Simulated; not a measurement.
## Gaps and decay in BP/GaN stacks

Aim: gap, minibands and decay constants of BP/GaN superlattices of several periods. The crystals are BP zinc blende(111) and GaN zinc blende(111), on a common net of side 3.217 Å (+0.0 % and +0.0 % against typed lattice constants near PBE's). Layer spacings come from each crystal relaxed along the normal on that net, and the joins take bond lengths estimated from both crystals. The stacks are then relaxed. The first steps treat the bulk crystals alone. LDA has lattice constants of its own, so the true strain differs.

Main program and level: unnamed code; LDA DFT, plane waves, PAW files, in the first sound run; inputs show where later runs differ.

**1. Set-up**

Symmetry: F-43m, No. 216, cubic system. The conventional cell has a = 4.550 Å, b = 4.550 Å, c = 4.550 Å, α = 90.00°, β = 90.00°, γ = 90.00°. Nearest to B lie 4 P at 1.97 Å. Nearest to P lie 4 B at 1.97 Å. Farther neighbours are not listed.

Structure file:

```cif
data_structure
_symmetry_space_group_name_H-M 'F-43m'
_symmetry_Int_Tables_number 216
_cell_length_a 4.5498
_cell_length_b 4.5498
_cell_length_c 4.5498
_cell_angle_alpha 90.000
_cell_angle_beta 90.000
_cell_angle_gamma 90.000
_cell_volume 94.18
loop_
_atom_site_label
_atom_site_type_symbol
_atom_site_symmetry_multiplicity
_atom_site_Wyckoff_symbol
_atom_site_fract_x
_atom_site_fract_y
_atom_site_fract_z
_atom_site_occupancy
B1 B 4 a 0.00000 0.00000 0.00000 1
P1 P 4 c 0.25000 0.25000 0.25000 1
```

**2. Relaxing along the normal, crystal BP zinc blende(111)**

The crystal is held to the common net and relaxed along the normal.

File input.yaml:

```yaml
crystal:
  lattice:
    - [3.217, 0.0, 0.0]
    - [-1.6085, 2.786003724, 0.0]
    - [0.0, 0.0, 7.8814070448]
  atoms:
    - { symbol: B, position: [0.0, 0.0, 0.0] }
    - { symbol: P, position: [0.0, 0.0, 0.25] }
    - { symbol: B, position: [0.3333333333, 0.6666666667, 0.3333333333] }
    - { symbol: P, position: [0.3333333333, 0.6666666667, 0.5833333333] }
    - { symbol: B, position: [0.6666666667, 0.3333333333, 0.6666666667] }
    - { symbol: P, position: [0.6666666667, 0.3333333333, 0.9166666667] }
kpoints:
  mp_grid: { grid: [8, 8, 4] }
scf:
  occupations: { method: fixed }
  max_iter: 120
hamiltonian:
  xc: lda
output: {}
relax:
  f_tol: 0.01
  max_steps: 40
  cell: { fix: [a, b, angles] }
```

Command:

```bash
> dft run input.yaml --threads 4 --pin off --max-ram 10240MiB --backend cpu --events-out ev --progress --plain --runs-dir out
```

Numbers of over 12 decimals in the logs are rounded to 6 here.

Output:

```text
Engine: dft, x86_64-unknown-linux-gnu
Pseudopotentials: kind: paw
Pseudopotential: B, paw, valence charge 3, recommended cutoff 420 eV (normal), B.paw
Pseudopotential: P, paw, valence charge 5, recommended cutoff 420 eV (normal), P.paw
Functional definition: SPW92
  exchange = slater_x
  correlation = pw_c
Crystal: 6 atoms, lattice volume = 70.638 Å³
Basis set: ecut = 420 eV, 1395 PW (Γ)
Bands: 18, of which v1, the nominal top of the filled ones, is band 12 counted from 1 (11 counted from 0)
Symmetry: 18 space group operations
Space group: R3m (ITA 160), of the structure as read, at distance tolerance 4.1e-5 Å
k-points: 35 of 256 (time reversal used)
Non-local potential: B, projectors of the file, l = 0: 2, l = 1: 2, l = 2: 1
Non-local potential: P, projectors of the file, l = 0: 2, l = 1: 2, l = 2: 2
PAW form: soft (Blöchl's): semilocal exchange-correlation on the pseudo side does not see the compensation charge
PAW frozen core: B, regenerated for the run's functional, and the local potential with it (the file was generated under x = pbe(κ = 0.804, μ = 0.219515), c = pbe(β = 0.066725))
PAW frozen core: P, regenerated for the run's functional, and the local potential with it (the file was generated under x = pbe(κ = 0.804, μ = 0.219515), c = pbe(β = 0.066725))
PAW one-centre angular grid: B, 110 points (default); XC on 64 Gauss nodes
PAW one-centre angular grid: P, 110 points (default); XC on 64 Gauss nodes
Initial density: superposition of atomic densities (neutral atoms: chi_scale 0, normalization atom), corrected by the library's trained network
Initial wavefunctions: pseudopotential atomic-orbital guess
Functional: x = slater, c = lda
SCF iter   1: F=—  HF=-2629.857356 eV  |F-HF|=—  |Δ(HF+E_count)|=         —  Δρ=5.07e-3  dr2=1.40e-2  ethr=1.77e-3  ⟨swp⟩=5.1  Hψ=3201  notcnv=0  defer=105
preconditioner: auto → none  [insulator: Δε(μ)=1.216 eV  Ē_g=10.654 eV  n_scr=10 (ndim 8)  ℏωp=21.6 eV  f_vac=0.000  ε∞_Penn≈5.1]
SCF iter   2: F=—  HF=-2629.854640 eV  |F-HF|=—  |Δ(HF+E_count)|=   2.72e-3  Δρ=2.17e-3  dr2=1.84e-3  ethr=5.85e-5  ⟨swp⟩=2.8  Hψ=1395  notcnv=0  defer=136
SCF iter   3: F=—  HF=-2629.854266 eV  |F-HF|=—  |Δ(HF+E_count)|=   3.74e-4  Δρ=9.41e-4  dr2=3.14e-4  ethr=7.67e-6  ⟨swp⟩=2.7  Hψ=988  notcnv=0  defer=101
automatic band count: iteration 3 solves 17 bands in place of 18: the levels show a gap, and the empty bands left out lie too high to hold charge; the band table lists the bands solved (type scf.n_extra_bands for more)
SCF iter   4: F=—  HF=-2629.854213 eV  |F-HF|=—  |Δ(HF+E_count)|=   5.29e-5  Δρ=4.87e-5  dr2=1.74e-6  ethr=1.31e-6  ⟨swp⟩=1.0  Hψ=572  notcnv=0  defer=86
SCF iter   5: F=—  HF=-2629.854215 eV  |F-HF|=—  |Δ(HF+E_count)|=   2.01e-6  Δρ=1.53e-5  dr2=9.08e-8  ethr=7.23e-9  ⟨swp⟩=2.0  Hψ=992  notcnv=0  defer=79
SCF iter   6: F=-2629.854215 eV  HF=-2629.854215 eV  |F-HF|=3.71e-9  |Δ(HF+E_count)|=   2.49e-8  Δρ=2.41e-6  dr2=5.09e-9  ethr=3.79e-10  ⟨swp⟩=2.1  Hψ=2139  notcnv=0
SCF 1 converged in 6 iterations: F = -2629.854215 eV  dr2 = 5.09e-9
  greatest PAW one-centre occupation: 0.770 electrons in one spin orbital (limit 2), on the P atom at site 5 (counted from 0), in its partial waves of l = 0
relax step   1: F+E_penalty+E_count = -2629.85421513 eV  Δ(F+E_penalty+E_count) = +0.000e0 eV  max|allowed force component| = 1.220e-5 eV/Å  Δτ_max = 0.0000 Å  P = -6.414 GPa  Ω = 70.638 Å³  fix = [a, b, alpha, beta, gamma]  reactions: a -6.371, b -6.371 GPa  (6 SCF iters, dr2 threshold 1.00e-7 eV, accepted)
Crystal: 6 atoms, lattice volume = 69.626 Å³
Basis set: ecut = 420 eV, 1381 PW (Γ)
Initial density: handed on by an earlier stage of this run
Initial wavefunctions: those handed on with the density
iter 1 solved again at ethr=3.02e-5 eV; its pass at ethr=3.10e-3 eV (dr2=7.25e-3 eV) is discarded
SCF iter   1: F=—  HF=-2629.879196 eV  |F-HF|=—  |Δ(HF+E_count)|=         —  Δρ=2.97e-3  dr2=7.45e-3  ethr=3.02e-5  ⟨swp⟩=2.2  Hψ=3052  notcnv=0  defer=33
automatic band count: iteration 1 solves 15 bands in place of 18: the levels show a gap, and the empty bands left out lie too high to hold charge; the band table lists the bands solved (type scf.n_extra_bands for more)
preconditioner: auto → none  [insulator: Δε(μ)=1.095 eV  Ē_g=9.749 eV  n_scr=10 (ndim 8)  ℏωp=21.8 eV  f_vac=0.000  ε∞_Penn≈6.0]
SCF iter   2: F=—  HF=-2629.876607 eV  |F-HF|=—  |Δ(HF+E_count)|=   2.59e-3  Δρ=8.36e-4  dr2=4.19e-4  ethr=3.02e-5  ⟨swp⟩=2.0  Hψ=945  notcnv=0  defer=31
SCF iter   3: F=—  HF=-2629.876480 eV  |F-HF|=—  |Δ(HF+E_count)|=   1.27e-4  Δρ=3.11e-4  dr2=4.07e-5  ethr=1.75e-6  ⟨swp⟩=2.6  Hψ=915  notcnv=0  defer=29
SCF iter   4: F=—  HF=-2629.876473 eV  |F-HF|=—  |Δ(HF+E_count)|=   6.91e-6  Δρ=6.92e-5  dr2=1.17e-6  ethr=1.70e-7  ⟨swp⟩=2.4  Hψ=936  notcnv=0  defer=30
SCF iter   5: F=-2629.876473 eV  HF=-2629.876473 eV  |F-HF|=1.94e-9  |Δ(HF+E_count)|=   2.03e-7  Δρ=4.51e-6  dr2=8.31e-9  ethr=2.50e-9  ⟨swp⟩=4.1  Hψ=1916  notcnv=0
SCF 2 converged in 5 iterations: F = -2629.876473 eV  dr2 = 8.31e-9
relax step   2: F+E_penalty+E_count = -2629.87647299 eV  Δ(F+E_penalty+E_count) = -2.226e-2 eV  max|allowed force component| = 1.410e-1 eV/Å  Δτ_max = 0.0070 Å  P = -4.158 GPa  Ω = 69.626 Å³  energy of the carried Pulay correction = +1.044e-3 eV  fix = [a, b, alpha, beta, gamma]  reactions: a -5.680, b -5.680 GPa  (5 SCF iters, dr2 threshold 6.00e-7 eV, accepted)
Crystal: 6 atoms, lattice volume = 69.551 Å³
iter 1 solved again at ethr=4.26e-7 eV; its pass at ethr=3.10e-3 eV (dr2=1.02e-4 eV) is discarded
SCF iter   1: F=—  HF=-2629.877963 eV  |F-HF|=—  |Δ(HF+E_count)|=         —  Δρ=4.66e-4  dr2=1.29e-4  ethr=4.26e-7  ⟨swp⟩=2.8  Hψ=2935  notcnv=0  defer=31
automatic band count: iteration 1 solves 15 bands in place of 18: the levels show a gap, and the empty bands left out lie too high to hold charge; the band table lists the bands solved (type scf.n_extra_bands for more)
preconditioner: auto → none  [insulator: Δε(μ)=1.089 eV  Ē_g=9.746 eV  n_scr=10 (ndim 8)  ℏωp=21.8 eV  f_vac=0.000  ε∞_Penn≈6.0]
SCF iter   2: F=—  HF=-2629.877916 eV  |F-HF|=—  |Δ(HF+E_count)|=   4.66e-5  Δρ=1.64e-4  dr2=1.14e-5  ethr=4.26e-7  ⟨swp⟩=2.1  Hψ=868  notcnv=0  defer=31
SCF iter   3: F=—  HF=-2629.877913 eV  |F-HF|=—  |Δ(HF+E_count)|=   3.29e-6  Δρ=4.38e-5  dr2=9.33e-7  ethr=4.74e-8  ⟨swp⟩=2.5  Hψ=919  notcnv=0  defer=31
SCF iter   4: F=-2629.877913 eV  HF=-2629.877913 eV  |F-HF|=8.88e-9  |Δ(HF+E_count)|=   2.05e-7  Δρ=1.20e-5  dr2=4.82e-8  ethr=2.50e-9  ⟨swp⟩=4.3  Hψ=1948  notcnv=0
SCF 3 converged in 4 iterations: F = -2629.877913 eV  dr2 = 4.82e-8
relax step   3: F+E_penalty+E_count = -2629.87791288 eV  Δ(F+E_penalty+E_count) = -1.440e-3 eV  max|allowed force component| = 7.143e-2 eV/Å  Δτ_max = 0.0016 Å  P = -3.973 GPa  Ω = 69.551 Å³  energy of the carried Pulay correction = +1.122e-3 eV  fix = [a, b, alpha, beta, gamma]  reactions: a -5.743, b -5.743 GPa  (4 SCF iters, dr2 threshold 6.00e-7 eV, accepted)
[...]
relax step   4: F+E_penalty+E_count = -2629.87834089 eV  Δ(F+E_penalty+E_count) = -4.280e-4 eV  max|allowed force component| = 3.813e-3 eV/Å  Δτ_max = 0.0017 Å  P = -3.923 GPa  Ω = 69.534 Å³  energy of the carried Pulay correction = +1.140e-3 eV  fix = [a, b, alpha, beta, gamma]  reactions: a -5.833, b -5.833 GPa  (3 SCF iters, dr2 threshold 4.70e-7 eV, accepted)
[...]
relax step   5: F+E_penalty+E_count = -2629.87836094 eV  Δ(F+E_penalty+E_count) = -2.005e-5 eV  max|allowed force component| = 8.089e-5 eV/Å  Δτ_max = 0.0000 Å  P = -3.887 GPa  Ω = 69.520 Å³  energy of the carried Pulay correction = +1.155e-3 eV  fix = [a, b, alpha, beta, gamma]  reactions: a -5.829, b -5.829 GPa  (4 SCF iters, dr2 threshold 2.62e-8 eV, accepted)
Initial wavefunctions: pseudopotential atomic-orbital guess (no wavefunctions were taken with the density)
iter 1 solved again at ethr=2.63e-7 eV; its pass at ethr=3.10e-3 eV (dr2=6.31e-5 eV) is discarded
SCF iter   1: F=—  HF=-2629.877399 eV  |F-HF|=—  |Δ(HF+E_count)|=         —  Δρ=4.20e-5  dr2=1.19e-7  ethr=2.63e-7  ⟨swp⟩=3.0  Hψ=4910  notcnv=0  defer=136
preconditioner: auto → none  [insulator: Δε(μ)=1.115 eV  Ē_g=10.745 eV  n_scr=10 (ndim 8)  ℏωp=21.8 eV  f_vac=0.000  ε∞_Penn≈5.1]
SCF iter   2: F=—  HF=-2629.877399 eV  |F-HF|=—  |Δ(HF+E_count)|=   2.80e-8  Δρ=2.12e-5  dr2=2.99e-8  ethr=4.94e-10  ⟨swp⟩=2.3  Hψ=926  notcnv=0  defer=124
SCF iter   3: F=—  HF=-2629.877399 eV  |F-HF|=—  |Δ(HF+E_count)|=   8.06e-8  Δρ=1.57e-6  dr2=1.83e-9  ethr=1.25e-10  ⟨swp⟩=2.0  Hψ=965  notcnv=0  defer=124
SCF iter   4: F=-2629.877399 eV  HF=-2629.877399 eV  |F-HF|=1.36e-11  |Δ(HF+E_count)|=  5.12e-10  Δρ=2.00e-7  dr2=2.02e-11  ethr=1.00e-12  ⟨swp⟩=3.1  Hψ=2600  notcnv=0
SCF 6 converged in 4 iterations: F = -2629.877399 eV  dr2 = 2.02e-11
  greatest PAW one-centre occupation: 0.771 electrons in one spin orbital (limit 2), on the P atom at site 5 (counted from 0), in its partial waves of l = 0
relax step   6: F+E_penalty+E_count = -2629.87739929 eV  Δ(F+E_penalty+E_count) = +9.616e-4 eV  max|allowed force component| = 8.105e-5 eV/Å  Δτ_max = 0.0000 Å  P = -3.905 GPa  Ω = 69.520 Å³  fix = [a, b, alpha, beta, gamma]  reactions: a -5.839, b -5.839 GPa  stress off target by 3.75e-2 GPa on what of the cell is left free  SCF on the basis re-selected at this cell (its energy is not comparable with the rows above)  (4 SCF iters)
basis re-selected at this cell: Δ(F+E_penalty+E_count) = +9.616e-4 eV, ΔP = -0.019 GPa vs the last step (what re-selecting the basis moved, of the pressure what is left beyond the Pulay correction that the steps carried, after the strain that the cell walked since its last selection, with what the two solves' SCF thresholds leave and, on support functions, any second-order correction that the steps lacked; it is no m [...]
SCF converged after 4 iterations
Free energy (F): -2629.877399 eV
Harris-Foulkes:  -2629.877399 eV  (|F-HF|=1.36e-11)
Internal energy: -2629.877399 eV  (E = F + TS)
E sigma→0 (E₀):  -2629.877399 eV
Fermi energy:    9.253644 eV
--- Per-component energies (eV) ---
  E_band       = 64.167268
  E_kinetic    = 367.348132
  E_local      = -208.640017  (includes V_loc(G=0)·N_el)
  E_nonlocal   = 140.833169
  E_hartree    = 50.615504
  E_xc         = -283.649193
  E_vxc        = -302.211443  (∫ρ·V_xc dr)
  E_paw        = -1838.078145  (= ΣΔE_a)
  E_vpaw       = -34.393562  (= ΣTr[D̂ρ^β])
  E_aug_tail   = -0.000001  (compensation charges beyond the density's cutoff)
  E_ewald      = -858.796407
  E_core_change = 0.489557  (= ΣΔE_core)
  E_smearing   = -0.000000  (= −TS)
  E_closure    = 0.000000  (closes the sum)
  Σ components = -2629.877399   (vs F -2629.877399, Δ=0.00e0)
--- Forces (eV/Å), atoms counted from 1 ---
  atom   1  B      0.00000000     0.00000000    -0.00008107
  atom   2  P     -0.00000000    -0.00000000     0.00008104
  atom   3  B      0.00000000     0.00000000    -0.00008107
  atom   4  P      0.00000000    -0.00000000     0.00008104
  atom   5  B      0.00000000     0.00000000    -0.00008107
  atom   6  P     -0.00000000    -0.00000000     0.00008104
  max |Σ_I F_I| component: 8.87e-8 eV/Å
--- Stress (GPa, compression-positive) ---
       -5.839285      -0.000000       0.000000
       -0.000000      -5.839285       0.000000
        0.000000       0.000000      -0.037490
  P = ⅓ Tr σ = -3.9054 GPa (-39.054 kbar)
--- Relaxed structure (5 steps of the walk, 5 accepted, 1 SCFs on fresh bases) ---
  F+E_penalty+E_count = -2629.87739929 eV   max|allowed force component| = 8.105e-5 eV/Å   (the final SCF, on the basis selected at the relaxed cell)
  cell:  # Å, volume = 69.5199 Å³
    - [3.217000, 0, 0]
    - [-1.608500, 2.786004, 0]
    - [0, 0, 7.756685]
  atoms:
    - { symbol: B, position: [-1.455386854981194e-19, 0, -0.000463389] }
    - { symbol: P, position: [1.4553868549811954e-19, 0, 0.250463] }
    - { symbol: B, position: [0.333333, 0.666667, 0.332870] }
    - { symbol: P, position: [0.333333, 0.666667, 0.583797] }
    - { symbol: B, position: [0.666667, 0.333333, 0.666203] }
    - { symbol: P, position: [0.666667, 0.333333, 0.917130] }
```

Run time: 6.3 s. Hardware: 4 threads of Intel Xeon Platinum 8375C at 2.90GHz (Ice Lake), shared host; peak memory 0.46 GiB; 18 s of CPU time.

Step by step:

```csv
step,energy less that of the first step (eV),largest force component (eV/Å),pressure (GPa),volume (Å³)
1,0.0000,0.0000,-6.41,70.64
2,-0.0223,0.1410,-4.16,69.63
3,-0.0237,0.0714,-3.97,69.55
4,-0.0241,0.0038,-3.92,69.53
5,-0.0241,0.0001,-3.89,69.52
6*,-0.0232,0.0001,-3.91,69.52
```

Relaxation steps marked * repeat the geometry before them on a plane-wave basis chosen anew for their cell, so energy and pressure can jump there.

The run keeps the 18 symmetry operations that it works with, so distortions that break them were not tested.

```csv
cell as run,before,after,change
a (Å),3.217,3.217,+0.0 %
b (Å),3.217,3.217,+0.0 %
c (Å),7.881,7.757,-1.6 %
volume (Å³/atom),11.77,11.59,-1.6 %
```

The relaxed structure:

```cif
data_structure
_symmetry_space_group_name_H-M 'P 1'
_symmetry_Int_Tables_number 1
_cell_length_a 3.2170
_cell_length_b 3.2170
_cell_length_c 7.7567
_cell_angle_alpha 90.000
_cell_angle_beta 90.000
_cell_angle_gamma 120.000
_cell_volume 69.52
loop_
_atom_site_label
_atom_site_type_symbol
_atom_site_fract_x
_atom_site_fract_y
_atom_site_fract_z
_atom_site_occupancy
B1 B 0.00000 0.00000 0.99954 1
P2 P 0.00000 0.00000 0.25046 1
B3 B 0.33333 0.66667 0.33287 1
P4 P 0.33333 0.66667 0.58380 1
B5 B 0.66667 0.33333 0.66620 1
P6 P 0.66667 0.33333 0.91713 1
```

This step gave:

```yaml
free_energy: -2629.8774 eV
fermi_energy: 9.254 eV
pressure: -3.905 GPa
```

The relaxation ends with a largest force component of 8.1e-5 eV/Å.

**3. Band edges, crystal BP zinc blende(111)**

The band edges of this cell are searched, off the mesh as well.

File input.yaml:

```yaml
crystal:
  lattice:
    - [3.217, 0.0, 0.0]
    - [-1.6085, 2.786003724, 0.0]
    - [0.0, 0.0, 7.7566854937]
  atoms:
    - { symbol: B, position: [0.0, 0.0, -0.0004633895] }
    - { symbol: P, position: [0.0, 0.0, 0.2504633895] }
    - { symbol: B, position: [0.3333333333, 0.6666666667, 0.3328699439] }
    - { symbol: P, position: [0.3333333333, 0.6666666667, 0.5837967228] }
    - { symbol: B, position: [0.6666666667, 0.3333333333, 0.6662032772] }
    - { symbol: P, position: [0.6666666667, 0.3333333333, 0.9171300561] }
kpoints:
  mp_grid: { grid: [12, 12, 4] }
  band_path: { path: [VBM, CBM], npoints: 24 }
scf:
  occupations: { method: fixed }
  max_iter: 120
hamiltonian:
  xc: lda
output:
  eigenvalues: true
checkpoint:
  write: BP.run
  compress: false
  write_wavefunctions: false
```

Output:

```text
[...]
Crystal: 6 atoms, lattice volume = 69.520 Å³
Basis set: ecut = 420 eV, 1381 PW (Γ)
Bands: 18, of which v1, the nominal top of the filled ones, is band 12 counted from 1 (11 counted from 0)
Symmetry: 18 space group operations
[...]
k-points: 69 of 576 (time reversal used)
[...]
SCF iter   1: F=—  HF=-2629.883431 eV  |F-HF|=—  |Δ(HF+E_count)|=         —  Δρ=5.12e-3  dr2=1.38e-2  ethr=1.77e-3  ⟨swp⟩=5.0  Hψ=6329  notcnv=0  defer=190
[...]
SCF iter   6: F=-2629.880410 eV  HF=-2629.880410 eV  |F-HF|=3.72e-9  |Δ(HF+E_count)|=   1.89e-8  Δρ=2.46e-6  dr2=5.11e-9  ethr=3.09e-10  ⟨swp⟩=8.4  Hψ=6971  notcnv=0
SCF 1 converged in 6 iterations: F = -2629.880410 eV  dr2 = 5.11e-9
[...]
NSCF: frozen V_eff on 34 k-points
[...]
SCF converged after 6 iterations
Free energy (F): -2629.880410 eV
[...]
Internal energy: -2629.880410 eV  (E = F + TS)
E sigma→0 (E₀):  -2629.880410 eV
Fermi energy:    9.253152 eV
[...]
--- Band table (eV; the first three rows and the last of 69) ---
  k-point 0: bands = [... 8 lower, 7.5934, 9.1228, 9.1228, 9.2532, 12.4695, 12.4695, 12.7166, 12.8850, ... 2 higher]
  k-point 1: bands = [... 8 lower, 7.9542, 8.3397, 8.8956, 8.8956, 12.7816, 12.7816, 12.7942, 12.9446, ... 2 higher]
  k-point 2: bands = [... 8 lower, 8.4225, 8.4225, 8.4225, 8.4225, 12.7616, 13.0793, 13.0793, 13.4142, ... 2 higher]
  k-point 68: bands = [... 8 lower, 3.7024, 5.1648, 5.1648, 5.1648, 13.7119, 13.7119, 13.7119, 15.0261, ... 2 higher]
```

It took 7.3 s on 4 threads; peak memory 0.46 GiB; 27 s of CPU time.

In the SCF lines HF is the Harris–Foulkes energy and dr2 the Hartree energy of the density residual, in eV; the loop may stop once dr2 is under the threshold and the program's other checks hold. Hψ counts applications of the Hamiltonian.

This step gave:

```yaml
free_energy: -2629.8804 eV
fermi_energy: 9.253 eV
gap_on_the_k_mesh: 1.125 eV
gap_on_path: 1.075 eV, by band count; negative where bands overlap
edge_places_on_path: 0, 0.9490 1/A along the path
```

The electronic bands at the labelled points (eV, zero at the Fermi level (highest filled level under fixed occupations); v1 is the highest filled band, c1 the lowest empty one):

```csv
point,v4,v3,v2,v1,c1,c2,c3,c4
VBM,-1.66,-0.13,-0.13,0.00,3.22,3.22,3.46,3.63
halfway,-3.11,-2.08,-1.24,-0.79,2.40,3.66,3.82,4.53
CBM,-3.97,-3.07,-2.16,-2.11,1.07,2.01,2.60,3.77
```

The searched edges give 1.07 eV, under the 1.12 eV of the mesh, which misses an edge.

[end of part 1 of 4]

[Logs are printed without paths, hosts, clocks, repeated set-up lines and the standing remarks that a program may print on its own settings, such as how far it seeks lower states.]

[Hosts, paths, dates, database ids (printed as entryN), source tags and the programs' standing remarks are cut or masked in the printed files.]
